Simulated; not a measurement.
Records of electronic-structure calculations. Some values are withheld and marked by numbers in brackets.

## Screened interactions in TaO2 (1T sheet)

The cell holds 3 atoms: 1 Ta and 2 O. Cell: a = 3.040 Å, b = 3.040 Å, c = 28.793 Å, α = 90.0°, β = 90.0°, γ = 120.0°. Vacuum lies along c.

```xyz
3
Lattice="2.1495 -2.1495 0.0000 -2.1495 0.0000 -2.1495 16.6236 16.6236 -16.6236" Properties=species:S:1:pos:R:3
Ta    5.3395    5.3395   -5.3395
O     5.2717    5.2717   -7.4212
O     5.4072    3.2577   -5.4072
```

```yaml
method: DFT, PBE, plane waves, PAW (and 1 further level or step)
program: unnamed code
settings_of_one_run: cutoff 420 eV, 9×9×1 k-mesh, smearing width 0.08 eV, default PAW, coordination {"Ta": "octahedral"}, magnetic state non-magnetic by constraint
cost: 3 runs, 1.8 min in all on 8 threads of Arm Neoverse V2, shared host (the runs of this entry)
notes: This run has no spin polarisation although its electron count is odd. The program’s warnings: xc potential rough in thin density. The structure was relaxed with PBE. Limits: no spin-orbit coupling. The bands cross the Fermi level under this constraint, which need not be the crystal’s state: magnetic order, correlation or a lattice distortion may open a gap. Spin-orbit coupling, which is strong for atoms this heavy, is left out.
ta_t2g: U 4.34 eV, U′ 3.71 eV, J 0.30 eV, bare V 11.1 eV
ta_t2g_anion_p: [1]
method: constrained RPA on non-magnetic PBE, 6×6×1 mesh, static; search for lower states off
```

Fill in the bracketed values.

[1] Ta t2g + anion p (TaO2 (1T sheet)): U 6.66 eV, U′ 5.80 eV, J 0.44 eV, bare V 13.0 eV. With the window Ta t2g + anion p U becomes 6.66 eV and the bare V 12.97 eV, so U/V goes from 0.39 to 0.51.

[Paths, hosts, dates, memory and timing lines, banners, echoed tables and standing remarks are left out of the program output.]

[Logs are printed without paths, hosts, clocks, repeated set-up lines and the standing remarks that a program may print on its own settings, such as how far it seeks lower states.]

[Runs of the session that timed out or met a known fault of the program may be left out.]

[Hosts, paths, dates, database ids (printed as entryN), source tags and the programs' standing remarks are cut or masked in the printed files.]
